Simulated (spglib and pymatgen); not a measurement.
This cell was written in a non-standard basis with a shifted origin.

```yaml
crystal:
  lattice:
    - [-1.66016, 2.87548, 11.58538]
    - [-1.66016, -2.87548, 0.00000]
    - [-1.66016, -2.87548, 11.58538]
  atoms:
    - { symbol: C, position: [0.50831, 0.99628, 0.50077] }
    - { symbol: C, position: [0.50831, 0.49628, 0.00077] }
    - { symbol: Nb, position: [0.84164, 0.89631, 0.26741] }
    - { symbol: Nb, position: [0.17498, 0.39631, 0.43407] }
    - { symbol: Nb, position: [0.84164, 0.59625, 0.56747] }
    - { symbol: Nb, position: [0.17498, 0.09625, 0.73413] }
    - { symbol: P, position: [0.17498, 0.74628, 0.08410] }
    - { symbol: P, position: [0.84164, 0.24628, 0.91744] }
```

**Question.** What is the symmetry of this crystal? Give space group, standard cell and sites.

**Answer.** Hexagonal, point group 6/mmm, Pearson symbol hP8; the primitive cell holds 8 atoms. Sites, in one of the equivalent choices of origin:

Space group P6₃/mmc (No. 194); a = 3.3203 Å, b = 3.3203 Å, c = 11.5854 Å, α = 90.00°, β = 90.00°, γ = 120.00°

| atom | site | symmetry | x | y | z |
|---|---|---|---|---|---|
| Nb | 4f | 3m. | 0.3333 | 0.6667 | 0.1000 |
| P | 2d | -6m2 | 0.6667 | 0.3333 | 0.2500 |
| C | 2a | -3m. | 0.0000 | 0.0000 | 0.0000 |

The structure is the DFT-relaxed one (GGA, GGA+U or r2SCAN) of Materials Project entry mp-9987. By spglib and pymatgen, symprec 0.01 Å.
